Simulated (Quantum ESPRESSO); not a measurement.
Convergence study of the k-point mesh for CsCl (P4mm, 2 atoms in the cell)

```
CsCl
1.0
    4.14060     0.00000     0.00000
    0.00000     4.14060     0.00000
    0.00000     0.00000     4.14060
Cs Cl
1 1
Direct
  0.00000   0.00000   0.01208
  0.50000   0.50000   0.50000
```

Method: PBE, GBRV 1.5 ultrasoft (PBE) pseudopotentials (plane waves; Quantum ESPRESSO).

Base settings: ecutwfc = 40 Ry; ecutrho = 200 Ry; occupations = smearing; smearing = fd; degauss = 0.00147 Ry; potentials = {Cs: cs_pbe_v1.uspp.F.UPF, Cl: cl_pbe_v1.4.uspp.F.UPF}; K_POINTS = automatic 6 6 6 0 0 0; conv_thr = 1e-08 Ry; mixing_beta = 0.3.

The second cell is the first with its lattice scaled by 0.98.

Only quantities that move along the ladder and can be compared are tabulated.

The count of work is k-points × plane waves × bands × iterations; it is no time. 

The starting cell has typed, rounded lattice constants, without a prior relaxation at this level. Its lattice was rescaled by up to half a per cent. One atom was moved a little off its site on purpose.

```csv
K_POINTS,free energy less the last step's (meV/atom),energy of the compressed cell less the first (meV/atom),pressure (GPa),largest difference of a force vector from the last step's (eV/Å),gap on the mesh (eV),count of work / last
automatic 2 2 2 0 0 0,59.77,29.26,1.54,0.016,5.181,0.015
automatic 3 3 3 0 0 0,2.71,17.67,0.75,0.001,5.212,0.015
automatic 4 4 4 0 0 0,0.21,17.17,0.72,0.000,5.215,0.044
automatic 5 5 5 0 0 0,0.02,17.14,0.72,0.000,5.215,0.044
automatic 6 6 6 0 0 0,0.00,17.13,0.71,0.000,5.215,0.11
automatic 7 7 7 0 0 0,0.00,17.13,0.71,0.000,5.215,0.099
automatic 8 8 8 0 0 0,0.00,17.13,0.71,0.000,5.215,0.21
automatic 9 9 9 0 0 0,0.00,17.13,0.72,0.000,5.215,0.21
automatic 10 10 10 0 0 0,0.00,17.13,0.72,0.000,5.215,0.35
automatic 12 12 12 0 0 0,0.00,17.13,0.71,0.000,5.215,0.48
automatic 13 13 13 0 0 0,0.00,17.13,0.71,0.000,5.215,0.48
automatic 14 14 14 0 0 0,0.00,17.13,0.72,0.000,5.215,0.80
automatic 16 16 16 0 0 0,0.00,17.13,0.71,0.000,5.215,1.0
automatic 17 17 17 0 0 0,0.00,17.13,0.71,0.000,5.215,1.0
```

Coarsest K_POINTS that holds the pressure within 0.2 GPa of the last step, with all finer ones: automatic 3 3 3 0 0 0, at 0.015 of the last step's count of work; the step before is off by 0.82 GPa.

Coarsest K_POINTS that holds the free energy within 5 meV/atom of the last step, with all finer ones: automatic 3 3 3 0 0 0, at 0.015 of the last step's count of work; the step before is off by 60 meV/atom.

The energy difference between the two cells stays within 1 meV/atom of the last step's from automatic 3 3 3 0 0 0 on, the total only from automatic 4 4 4 0 0 0 on: much of the error is common to both cells and cancels.
